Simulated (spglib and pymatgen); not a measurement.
This cell was written in a non-standard basis with a shifted origin.

```yaml
crystal:
  lattice:
    - [0.00000, -11.88505, 3.03135]
    - [0.00000, -11.88505, 0.00000]
    - [10.91893, 0.00000, 0.00000]
  atoms:
    - { symbol: Fe, position: [0.59440, 0.04511, 0.56388] }
    - { symbol: Fe, position: [0.09440, 0.04511, 0.06388] }
    - { symbol: Fe, position: [0.59440, 0.04511, 0.06388] }
    - { symbol: Fe, position: [0.09440, 0.66331, 0.84368] }
    - { symbol: Fe, position: [0.09440, 0.42691, 0.28408] }
    - { symbol: Fe, position: [0.59440, 0.42691, 0.34368] }
    - { symbol: Fe, position: [0.59440, 0.42751, 0.85818] }
    - { symbol: Fe, position: [0.09440, 0.04511, 0.56388] }
    - { symbol: Fe, position: [0.59440, 0.66271, 0.26958] }
    - { symbol: Fe, position: [0.09440, 0.66271, 0.35818] }
    - { symbol: Fe, position: [0.59440, 0.66331, 0.78408] }
    - { symbol: Fe, position: [0.09440, 0.42751, 0.76958] }
    - { symbol: Na, position: [0.59440, 0.29611, 0.10588] }
    - { symbol: Na, position: [0.59440, 0.79411, 0.02188] }
    - { symbol: Na, position: [0.09440, 0.29611, 0.52188] }
    - { symbol: Na, position: [0.09440, 0.79411, 0.60588] }
    - { symbol: O, position: [0.59440, 0.08601, 0.24978] }
    - { symbol: O, position: [0.59440, 0.50211, 0.18058] }
    - { symbol: O, position: [0.09440, 0.26431, 0.82738] }
    - { symbol: O, position: [0.09440, 0.82591, 0.30038] }
    - { symbol: O, position: [0.59440, 0.82591, 0.32738] }
    - { symbol: O, position: [0.59440, 0.19281, 0.47468] }
    - { symbol: O, position: [0.09440, 0.43621, 0.10618] }
    - { symbol: O, position: [0.09440, 0.50211, 0.44718] }
    - { symbol: O, position: [0.59440, 0.58811, 0.94718] }
    - { symbol: O, position: [0.59440, 0.65401, 0.60618] }
    - { symbol: O, position: [0.09440, 0.89741, 0.97468] }
    - { symbol: O, position: [0.09440, 0.65401, 0.02158] }
    - { symbol: O, position: [0.09440, 0.08601, 0.37798] }
    - { symbol: O, position: [0.59440, 0.26431, 0.80038] }
    - { symbol: O, position: [0.09440, 0.19281, 0.15308] }
    - { symbol: O, position: [0.09440, 0.00421, 0.74978] }
    - { symbol: O, position: [0.09440, 0.58811, 0.68058] }
    - { symbol: O, position: [0.59440, 0.00421, 0.87798] }
    - { symbol: O, position: [0.59440, 0.89741, 0.65308] }
    - { symbol: O, position: [0.59440, 0.43621, 0.52158] }
```

Task: Reduce this cell to its standard setting and name the space group.

Result: Orthorhombic, point group mmm, Pearson symbol oP36; the primitive cell holds 36 atoms. Sites, in one of the equivalent choices of origin:

Space group Pnnm (No. 58); a = 10.919 Å, b = 11.885 Å, c = 3.031 Å, α = 90.00°, β = 90.00°, γ = 90.00°

```
atom  site  symmetry       x       y       z
----  ----  --------  ------  ------  ------
Na      4g       ..m  0.4580  0.2510  0.0000
Fe      4g       ..m  0.2057  0.1176  0.5000
Fe      4g       ..m  0.2202  0.3818  0.0000
Fe      2a     ..2/m  0.0000  0.0000  0.0000
Fe      2d     ..2/m  0.5000  0.0000  0.0000
O       4g       ..m  0.0892  0.1477  0.0000
O       4g       ..m  0.0423  0.3911  0.0000
O       4g       ..m  0.3141  0.0409  0.0000
O       4g       ..m  0.7635  0.2192  0.0000
O       4g       ..m  0.3833  0.4570  0.0000
```

The structure is the DFT-relaxed one (GGA, GGA+U or r2SCAN) of Materials Project entry mp-505170. By spglib and pymatgen, symprec 0.01 Å.
